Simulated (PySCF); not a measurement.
Gas-phase reaction: 2 C2F5 + 2 CF4 = 3 C2F6

Energies from PySCF, thermal terms from the rigid-rotor harmonic-oscillator model, ideal gas at 1 bar. † marks an energy on the PBE0/def2-TZVP geometry and frequencies. Open shells (unrestricted): C2F5 (multiplicity 2); the rest are closed-shell singlets. C2F5: computed as isolated molecules; such fragments, hydroxides, amides, oligomers or adducts are transient or little studied in the gas.

PBE/def2-TZVP† gives ΔH°(298 K) = -329 kJ.

**Question.** What do r2SCAN/def2-TZVP†, BLYP/def2-TZVP†, PBE0/def2-QZVP† give?

**Answer.** r2SCAN/def2-TZVP†: -330 kJ; BLYP/def2-TZVP†: -305 kJ; PBE0/def2-QZVP†: -330 kJ. For scale, ΔH°(298 K) is -329 kJ at this level, -371 kJ at ωB97M-V/def2-TZVP†, and runs from -405 to -239 kJ over the 18 levels computed.
